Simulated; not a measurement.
Job for the program: R-PBE0/def2-TZVPPD on CH2O2 (SMILES O=CO) with ghost functions, monomers drawn apart or pushed together. Files ending in .json are basis or fitting sets from the Basis Set Exchange.

Input for the program:
```yaml
crystal:
  periodic: [false, false, false]
  atoms:
    - {symbol: O, position_ang: [-0.17009292, -0.70240516, 4.01379416]}
    - {symbol: C, position_ang: [0.03141314, 0.42383935, 4.37171837]}
    - {symbol: O, position_ang: [0.15584557, 0.81298659, 5.65008658]}
    - {symbol: H, position_ang: [0.14066886, 1.28401801, 3.70096442]}
    - {symbol: H, position_ang: [0.05352396, 0.02618425, 6.21143964]}
basis:
  gaussian:
    orbitals: def2-TZVPPD.json
    ghost_atoms:
      - {symbol: P, position_ang: [-0.24574023, -0.09857167, 0.36338378]}
      - {symbol: H, position_ang: [0.62911160, -1.20414903, 0.49038457]}
      - {symbol: H, position_ang: [-1.41156974, -0.86927398, 0.58844058]}
      - {symbol: H, position_ang: [-0.33038640, -0.20011901, -1.05035054]}
hamiltonian:
  xc: {name: PBE0}
scf: {lower_state_search: off}
```

The head of its log:

```
Functional definition: PBE0
[...]
these checks for a lower state are left out or cut short: stability, starts, cluster_reference, orbital_swaps, neighbouring_geometries, increment
integrals: 0.15 GiB planned
1127 factors; their error is unknown
mean field: 1.26 GiB planned
mean field evaluation 1: about -5156.0077 eV, gradient 5.3e1 eV
mean field evaluation 2: about -5149.7608 eV, gradient 8.0e1 eV
```

Q: Predict the final total energy.

A: -189.6432 hartree.
